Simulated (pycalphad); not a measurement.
## Freezing of Zn-Al alloys with rising Al

CALPHAD calculation (pycalphad, COST 507 light-alloy database (1999)), 1 atm. These are 1990s assessments: newer ones move some temperatures and phases. Amounts are mole fractions of atoms.

Scheil-Gulliver runs (no diffusion in the solid, steps of 2 K) beside full equilibrium.

```json
[
 {"alloy": "Zn-19.23Al (at.%)", "liquidus (K)": "692", "Scheil, half solid (K)": "at the invariant end", "Scheil, 80 % solid (K)": "at the invariant end", "Scheil, invariant end (K)": "654", "liquid left at that end": "0.72", "equilibrium solidus (K)": "654"},
 {"alloy": "Zn-25.64Al (at.%)", "liquidus (K)": "717", "Scheil, half solid (K)": "at the invariant end", "Scheil, 80 % solid (K)": "at the invariant end", "Scheil, invariant end (K)": "654", "liquid left at that end": "0.58", "equilibrium solidus (K)": "654"},
 {"alloy": "Zn-38.46Al (at.%)", "liquidus (K)": "758", "Scheil, half solid (K)": "678", "Scheil, 80 % solid (K)": "at the invariant end", "Scheil, invariant end (K)": "654", "liquid left at that end": "0.41", "equilibrium solidus (K)": "673"}
]
```
